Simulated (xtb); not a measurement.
2,2,2-trifluoroethyl 2,2-dimethylpropanoate (C7H11F3O2), SMILES CC(C)(C)C(=O)OCC(F)(F)F. All values are semi-empirical tight-binding results from xtb (GFN2-xTB unless named), good for trends rather than for accurate numbers. The structure is a stationary point at GFN2-xTB. Other conformers were not sampled.

A frequency run showed that this geometry is not a minimum.

point group as xtb finds it: Cs
orbital gap: 4.77 eV
dipole moment: 2.31 D
static polarisability (D4 model): 96.7 bohr³
solvation energy, GFN2-xTB/ALPB(water): -3.5 kcal/mol
solvation energy, GFN2-xTB/ALPB(thf): -8.6 kcal/mol

Problem. Give the IR lines (harmonic; lines under 4 % of the strongest left out, lines within 3 cm⁻¹ merged). (The exact figures need the calculation; the answer reports its results.)

Solution. ν (cm⁻¹): 576 (w), 716 (w), 913 (m), 925 (w), 1030 (w), 1067 (m), 1084 (vs), 1107 (m), 1116 (vs), 1187 (m), 1191 (m), 1305 (w), 1788 (vs), 3034 (w), 3037 (w), 3048 (m), 3053 (w) (against the strongest line: vs over 80 %, s over 45 %, m over 15 %, w over 4 %, vw less)
